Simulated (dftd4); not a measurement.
C$_{3}$H$_{7}$Se (SMILES [CH2][Se]CC), doublet, geometry from GFN2-xTB; dftd4 4.2.0 with D4 for tpssh.

Here is a job for dftd4.
```
$ dftd4 mol.xyz --func tpssh --charge 0 --json dftd4.json --noedisp --grad

# file mol.xyz
11

C      1.46877991    -0.25432822     0.86543872
Se     0.41554163    -0.05376735    -0.61628463
C     -1.18084504     0.70970004     0.26603329
C     -1.83270670    -0.28399749     1.20658557
H      2.42848559    -0.71064755     0.70009780
H      1.39865856     0.49501331     1.63641543
H     -0.84408946     1.60160783     0.79823436
H     -1.85627806     1.00627080    -0.53722433
H     -1.11878517    -0.61767372     1.95705468
H     -2.67868228     0.18014769     1.71073362
H     -2.18909363    -1.15487441     0.66002031
```

The log (banner, timings and long lists left out):

```
                    ____  _____ _____     ____  _  _
      -------------|  _ \|  ___|_   _|---|  _ \| || |------------
     |             | | | | |_    | | ___ | | | | || |_           |
     |             | |_| |  _|   | ||___|| |_| |__   _|          |
     |             |____/|_|     |_|     |____/   |_|            |
     |             ===================================           |
     |            E. Caldeweyher, S. Ehlert & S. Grimme          |
     |          Mulliken Center for Theoretical Chemistry        |
     |                    University of Bonn                     |
      -----------------------------------------------------------

Rational (Becke-Johnson) damping: tpssh-D4-ATM
---------------------
  s6         1.0000
  s8         1.8590
  s9         1.0000
  a1         0.4429
  a2         4.6023
 alp        16.0000
--------------------

Dispersion energy:      -9.9362641032797E-03 Eh

Gradient norm:           7.8915090305409E-04 Eh/a0
--------------------------------------------------
     #    Z           dE/dx      dE/dy      dE/dz
--------------------------------------------------
     1    6 C     4.342E-04 -4.425E-05  7.560E-05
     2   34 Se    2.732E-04  1.308E-05 -3.069E-04
     3    6 C    -1.837E-04  1.344E-04 -3.579E-05
     4    6 C    -3.311E-04 -6.908E-05  1.525E-04
     5    1 H     6.932E-05 -2.376E-05 -2.652E-06
     6    1 H     1.195E-04 -3.525E-06  2.212E-05
     7    1 H    -4.380E-05  4.016E-05 -1.779E-05
     8    1 H    -3.752E-05  2.077E-05 -3.437E-05
     9    1 H    -9.684E-05 -2.561E-05  5.536E-05
    10    1 H    -1.032E-04 -6.020E-06  6.165E-05
    11    1 H    -9.998E-05 -3.616E-05  3.028E-05
--------------------------------------------------

Virial:
--------------------------------------------------
      component           x          y          z
--------------------------------------------------
          x       4.952E-03 -1.942E-04 -8.386E-04
          y      -1.942E-04  5.337E-04 -3.397E-04
          z      -8.386E-04 -3.397E-04  1.326E-03
--------------------------------------------------

[Info] Dispersion results written to 'dftd4.txt'
[Info] JSON dump of results written to 'dftd4.json'
```
